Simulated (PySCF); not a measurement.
**From computed data to an observable: oscillator strength and radiative lifetime**

Ge(H)2(SeH)2 (GeH4Se2), SMILES [SeH][GeH2][SeH].

Geometry optimised at PBE0-D3(BJ)/def2-SVP. The structure was generated by enumeration, and PubChem lists no compound with its InChIKey, so it may never have been made. One conformer was computed; it need not be the lowest.

TDDFT-ωB97X/def2-SVPD in PySCF 2.14.0 puts the first singlet state with f over 0.02 at 4.85 eV (vertical), with the transition dipole (-0.394, 0.137, 0.000) in atomic units.

### Question
Find the oscillator strength, the wavelength and the radiative lifetime that this transition would have in vacuum if emission retraced absorption.

### Answer

|μ|² = 0.1740 au, so |μ| = 1.06 D. ΔE = 4.85/27.211 = 0.1782 hartree. f = (2/3) ΔE |μ|² = 0.021 (the program prints 0.021).
λ = 1239.84/4.85 = 256 nm; ν = 39118 cm⁻¹.
Einstein's coefficient A = 0.6670 ν² f s⁻¹ (ν in cm⁻¹) = 2.1e7 s⁻¹, so τ = 1/A = 47 ns. This state is S1. The figure is the radiative limit of this one transition; relaxation, internal conversion, crossing to triplets and a medium change what is measured.
